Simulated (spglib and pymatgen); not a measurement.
```cif
data_Au2O4Tl2
_chemical_formula_sum 'Tl2 Au2 O4'
_space_group_name_H-M_alt 'P63/mmc'
_space_group_IT_number 194
_space_group_name_Hall '-P 6c 2c'
_cell_length_a 3.47597
_cell_length_b 3.47597
_cell_length_c 12.52093
_cell_angle_alpha 90.000
_cell_angle_beta 90.000
_cell_angle_gamma 120.000
loop_
_atom_site_label
_atom_site_type_symbol
_atom_site_symmetry_multiplicity
_atom_site_Wyckoff_symbol
_atom_site_fract_x
_atom_site_fract_y
_atom_site_fract_z
_atom_site_occupancy
Tl1 Tl 2 a 0.00000 0.00000 0.00000 1
Au1 Au 2 c 0.33333 0.66667 0.25000 1
O1 O 4 f 0.33333 0.66667 0.08823 1
```

**Question.** Treat the ions as point charges Tl +1, Au +3, O -2: what are the Madelung potentials and the lattice sum per formula unit?

**Answer.** Ewald energy -74.35 eV per TlAuO2 (-7174 kJ/mol). Potentials: Tl (2a) -22.50 V, Au (2c) -20.04 V, O (4f) 16.52 V (zero of potential: the cell average). This is the point-charge term alone, without repulsion, polarisation or covalency.

Coordinates from mp-997008 of the Materials Project (computed, not measured). Worked out with spglib and pymatgen to 0.01 Å.
